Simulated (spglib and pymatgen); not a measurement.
# VOF in P2₁

Space group P2₁ (No. 4); a = 4.6079 Å, b = 4.6294 Å, c = 9.2332 Å, α = γ = 90.00°, β = 90.16°

```json
[
 {"atom": "V", "site": "2a", "symmetry": "1", "x": "0.2194", "y": "0.5354", "z": "0.0829"},
 {"atom": "V", "site": "2a", "symmetry": "1", "x": "0.2774", "y": "0.4780", "z": "0.7504"},
 {"atom": "V", "site": "2a", "symmetry": "1", "x": "0.2914", "y": "0.4896", "z": "0.4158"},
 {"atom": "O", "site": "2a", "symmetry": "1", "x": "0.5521", "y": "0.1834", "z": "0.4168"},
 {"atom": "O", "site": "2a", "symmetry": "1", "x": "0.4376", "y": "0.6893", "z": "0.2497"},
 {"atom": "O", "site": "2a", "symmetry": "1", "x": "0.0645", "y": "0.3240", "z": "0.9168"},
 {"atom": "F", "site": "2a", "symmetry": "1", "x": "0.5415", "y": "0.2148", "z": "0.0835"},
 {"atom": "F", "site": "2a", "symmetry": "1", "x": "0.0374", "y": "0.3032", "z": "0.2501"},
 {"atom": "F", "site": "2a", "symmetry": "1", "x": "0.0546", "y": "0.2822", "z": "0.5824"}
]
```

Q: Decompose the zone-centre vibrations into irreducible representations and say which are IR or Raman active.

A: Point group 2, 18 atoms in the primitive cell, 54 modes. Γ = 27A + 27B. Acoustic: A + 2B. IR active: 26A + 25B. Raman active: 26A + 25B. Silent: none. (Labels as in phonopy's character tables, standard setting.)

The structure is the DFT-relaxed one (GGA, GGA+U or r2SCAN) of Materials Project entry mp-764900. By spglib and pymatgen, symprec 0.01 Å.
